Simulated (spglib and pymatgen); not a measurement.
**ErInPt: one structure**

```cif
data_Er3In3Pt3
_chemical_formula_sum 'Er3 In3 Pt3'
_space_group_name_H-M_alt 'P-62m'
_space_group_IT_number 189
_space_group_name_Hall 'P -6 -2'
_cell_length_a 7.59379
_cell_length_b 7.59379
_cell_length_c 3.81760
_cell_angle_alpha 90.000
_cell_angle_beta 90.000
_cell_angle_gamma 120.000
loop_
_atom_site_label
_atom_site_type_symbol
_atom_site_symmetry_multiplicity
_atom_site_Wyckoff_symbol
_atom_site_fract_x
_atom_site_fract_y
_atom_site_fract_z
_atom_site_occupancy
Er1 Er 3 g 0.40544 0.40544 0.50000 1
In1 In 3 f 0.00000 0.26222 0.00000 1
Pt1 Pt 2 c 0.33333 0.66667 0.00000 1
Pt2 Pt 1 b 0.00000 0.00000 0.50000 1
```

### Question
Which lines does a powder of this crystal give with Cu Kα radiation (λ = 1.54184 Å)?

### Answer
Simulated powder pattern, Cu Kα, λ = 1.54184 Å (kinematic, ideal powder, no thermal factors, no anomalous dispersion; the 30 strongest lines at most, above 1 %, up to 2θ = 90°):

```tsv
2θ (°)	d (Å)	I/Imax (%)	hkl
23.43	3.797	15	(1 1 -2 0)
27.01	3.302	11	(1 0 -1 1)
27.12	3.288	5.2	(2 0 -2 0)
33.28	2.692	84	(1 1 -2 1)
36.05	2.491	100	(2 0 -2 1)
36.14	2.486	33	(2 1 -3 0)
41.18	2.192	54	(3 0 -3 0)
43.44	2.083	37	(2 1 -3 1)
47.64	1.909	25	(0002)
47.92	1.898	8.5	(2 2 -4 0)
50.01	1.824	11	(3 1 -4 0)
53.75	1.705	3.4	(1 1 -2 2)
53.94	1.700	3.8	(2 2 -4 1)
55.86	1.646	11	(3 1 -4 1)
61.22	1.514	14	(2 1 -3 2)
64.76	1.440	29	(3 0 -3 2)
64.99	1.435	9.0	(4 1 -5 0)
66.66	1.403	36	(3 2 -5 1)
69.88	1.346	5.7	(2 2 -4 2)
70.04	1.343	5.6	(4 1 -5 1)
71.55	1.319	7.6	(3 1 -4 2)
75.05	1.266	3.7	(3 3 -6 0)
76.62	1.244	13	(5 0 -5 1)
76.68	1.243	4.7	(4 2 -6 0)
79.42	1.207	6.9	(1 1 -2 3)
81.02	1.187	9.9	(2 0 -2 3)
81.44	1.182	4.9	(4 2 -6 1)
84.46	1.147	9.1	(4 1 -5 2)
85.78	1.133	5.6	(2 1 -3 3)
86.19	1.128	7.5	(5 1 -6 1)
```

The structure is the DFT-relaxed one (GGA, GGA+U or r2SCAN) of Materials Project entry mp-3526. By spglib and pymatgen, symprec 0.01 Å.
